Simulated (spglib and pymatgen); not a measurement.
Space group Pnma (No. 62); a = 6.5464 Å, b = 5.0844 Å, c = 9.4216 Å, α = β = γ = 90.00°

| atom | site | symmetry | x | y | z |
|---|---|---|---|---|---|
| Dy | 4c | .m. | 0.1899 | 0.7500 | 0.0736 |
| Dy | 4c | .m. | 0.4733 | 0.2500 | 0.2092 |
| Al | 4c | .m. | 0.2099 | 0.7500 | 0.3970 |

Expand the sites to the full conventional cell.

12 atoms, in fractional coordinates:

```tsv
atom	x	y	z
Dy	0.1899	0.7500	0.0736
Dy	0.3101	0.2500	0.5736
Dy	0.6899	0.7500	0.4264
Dy	0.8101	0.2500	0.9264
Dy	0.0267	0.7500	0.7092
Dy	0.4733	0.2500	0.2092
Dy	0.5267	0.7500	0.7908
Dy	0.9733	0.2500	0.2908
Al	0.2099	0.7500	0.3970
Al	0.2901	0.2500	0.8970
Al	0.7099	0.7500	0.1030
Al	0.7901	0.2500	0.6030
```

Coordinates from mp-1102728 of the Materials Project (computed, not measured). Worked out with spglib and pymatgen to 0.01 Å.
